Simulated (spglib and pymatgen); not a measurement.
Film: Na2TcF6, P-3m1 (No. 164), a = b = 5.5439 Å, c = 4.2139 Å, α = β = 90.00°, γ = 120.00°.

Substrate: MgO, Fm-3m (No. 225), a = b = c = 4.1940 Å, α = β = γ = 90.00°; face (111).

Find a small coincidence cell for low-index faces of Na2TcF6 on MgO (111), and its misfit.

One answer among several that fit: lattice matching after Zur and McGill, cells up to 250 Å², about 3 % in length and 1 % in angle, strain as put on the film; geometry alone, chemistry at the interface ignored.

```csv
film face,film meshes,substrate meshes,area (Å²),side 1 (Å),side 2 (Å),angle (°),strain 1 (%),strain 2 (%)
(001),7,25,190.4,14.83,14.83,60.0,+1.1,+1.1
(100),8,24,182.8,11.86,16.51,68.9,+0.0,-1.8
(110),3,16,121.9,10.27,12.93,66.6,-2.0,+2.3
(012),none,–,–,–,–,–,–,–
```

MgO: Coordinates from mp-1265 of the Materials Project (computed, not measured).

Structure: Materials Project mp-1078535, relaxed with DFT. Worked out with spglib and pymatgen to 0.01 Å.
